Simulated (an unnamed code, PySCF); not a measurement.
Gas-phase reaction 2 R1 → P1 + P2, each structure at its B3LYP-D3(BJ)/def2-TZVP stationary point, reached from a drawn start (curvature not checked).
P1: I4Te (SMILES I[Te](I)(I)I), charge 0, multiplicity 1.
R1: I3Te (SMILES I[Te](I)I), charge 0, multiplicity 2.
P2: I2Te (SMILES I[Te]I), charge 0, multiplicity 1.

P less R. No zero-point or thermal terms; singlets are restricted closed shells; open shells are unrestricted; no spin–orbit coupling.

The values were computed with the unnamed code; PySCF for M06-2X and the D3/D4 terms. All values are computed, each at the level named. Elements past Kr take the def2 small-core potentials, without spin–orbit coupling.

```json
[
 {"level": "SVWN5/def2-TZVPP", "reaction energy (kJ/mol)": "-23.8"},
 {"level": "PBE-D3(BJ)/def2-TZVPP", "reaction energy (kJ/mol)": "-14.8"},
 {"level": "PBE-D4/def2-TZVPP", "reaction energy (kJ/mol)": "-16.2"},
 {"level": "revPBE/def2-TZVPP", "reaction energy (kJ/mol)": "-2.2"},
 {"level": "B3LYP/def2-TZVPP", "reaction energy (kJ/mol)": "-12.4"},
 {"level": "B3LYP-D3(BJ)/def2-TZVPP", "reaction energy (kJ/mol)": "-28.0"},
 {"level": "PBE0-D3(BJ)/def2-TZVPP", "reaction energy (kJ/mol)": "[?]"},
 {"level": "BHLYP-D3(BJ)/def2-TZVPP", "reaction energy (kJ/mol)": "[?]"},
 {"level": "M06-2X/def2-TZVPP", "reaction energy (kJ/mol)": "[?]"}
]
```

Task: Some entries are withheld; supply them.

Result: 
- PBE0-D3(BJ)/def2-TZVPP, reaction energy (kJ/mol): -34.3
- BHLYP-D3(BJ)/def2-TZVPP, reaction energy (kJ/mol): -44.6
- M06-2X/def2-TZVPP, reaction energy (kJ/mol): -35.4
